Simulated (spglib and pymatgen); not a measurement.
Simulated powder pattern, Fe Kα, λ = 1.93735 Å (kinematic, ideal powder, no thermal factors, no anomalous dispersion; the 14 strongest lines at most, above 1 %, up to 2θ = 90°):

| 2θ (°) | I/Imax (%) |
|---|---|
| 19.58 | 40 |
| 19.65 | 100 |
| 19.68 | 97 |
| 34.21 | 42 |
| 34.28 | 21 |
| 34.41 | 31 |
| 34.47 | 47 |
| 38.82 | 55 |
| 38.84 | 57 |
| 45.05 | 20 |
| 51.73 | 27 |
| 52.17 | 28 |
| 68.77 | 19 |
| 69.58 | 18 |

Task: To which candidate does the pattern belong?
(A) K2Fe2SeS3, P1 (No. 1), a = 5.4522 Å, b = 6.6824 Å, c = 6.6970 Å, α = 116.08°, β = 101.02°, γ = 101.89°
(B) KFeSeS, C2 (No. 5), a = 7.1825 Å, b = 11.6957 Å, c = 5.4844 Å, α = γ = 90.00°, β = 112.89°
(C) CsK(Fe2S3)2, Amm2 (No. 38), a = 5.1818 Å, b = 9.1932 Å, c = 11.4681 Å, α = β = γ = 90.00°
(D) KRb(Fe2S3)2, Amm2 (No. 38), a = 5.1776 Å, b = 8.9776 Å, c = 11.2427 Å, α = β = γ = 90.00°

Result: A, K2Fe2SeS3, P1 (No. 1), a = 5.4522 Å, b = 6.6824 Å, c = 6.6970 Å, α = 116.08°, β = 101.02°, γ = 101.89°

Other candidates: KRb(Fe2S3)2, DFT-relaxed, Materials Project mp-1223357; CsK(Fe2S3)2, DFT-relaxed, Materials Project mp-1225963; KFeSeS, DFT-relaxed, Materials Project mp-1223522.

Structure: Materials Project mp-1223698, relaxed with DFT. Analysis: spglib and pymatgen, 0.01 Å.
